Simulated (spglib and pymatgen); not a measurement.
V$_{5}$SiB$_{2}$: tetragonal, a = 5.7602 Å, b = 5.7602 Å, c = 10.7065 Å, α = 90.00°, β = 90.00°, γ = 90.00°.

Task: Give the spacings of the planes (3 1 -1) and (1 3 -2) and the angle between them.

Result: d(3 1 -1) = 1.796 Å, d(1 3 -2) = 1.724 Å, angle between normals 52.1°; both lie in the zone [158].

Task: Give the spacings of the planes (3 -2 -1) and (-2 3 3) and the angle between them.

Result: d(3 -2 -1) = 1.580 Å, d(-2 3 3) = 1.458 Å, angle between normals 153.3°; both lie in the zone [-3 -7 5].

Task: Give the spacings of the planes (322) and (001) and the angle between them.

Result: d(322) = 1.531 Å, d(001) = 10.707 Å, angle between normals 73.4°; both lie in the zone [2 -3 0].

Coordinates from mp-10126 of the Materials Project (computed, not measured). Analysis: spglib and pymatgen, 0.01 Å.
